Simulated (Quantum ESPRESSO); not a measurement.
# Electric field gradients in KH (changed cell)

```xyz
2
Lattice="0.0000 2.8221 2.8646 2.8221 0.0000 2.8646 2.8221 2.8221 0.0000" Properties=species:S:1:pos:R:3 pbc="T T T"
K      0.0000     0.0000     0.0000
H      2.8221     2.8221     2.8646
```
The cell was made here from a computed Materials Project entry: strained by +1 % along the cube axis and by -0.5 % across it, atoms relaxed (PBE without dispersion, pw.x of a modified build of Quantum ESPRESSO, symmetry kept). The parent is KH in Fm-3m; whether this form has been observed was not checked. Stability against distortions was not tested.

Computed: field gradients by PBE PAW (JTH datasets; density from pw.x of Quantum ESPRESSO, gradients reconstructed from it by a script), 30 Ha, k-mesh 7×7×7 through Γ.

| site | site symmetry | Vzz (10²¹ V/m²) | η_Q | ∣C_Q∣ (MHz) |
|---|---|---|---|---|
| K (atom 1) | 4/mmm | 0.28 | 0.00 | 0.39 (³⁹K) |
| H (atom 2) | 4/mmm | under 0.2 | – | under 0.013 (²H) |

Quadrupole moments taken as inputs (sizes, barn, from the tables of PySCF and pymatgen): ³⁹K 0.0585, ²H 0.00286.

Principal values are ordered |Vxx| ≤ |Vyy| ≤ |Vzz|, η = (Vxx − Vyy)/Vzz, and C_Q = eQVzz/h is given by its size. Cores are frozen. Against all-electron runs on small test molecules, this scheme's |Vzz| missed by +10 % on K. The structure is static (0 K, no zero-point motion).
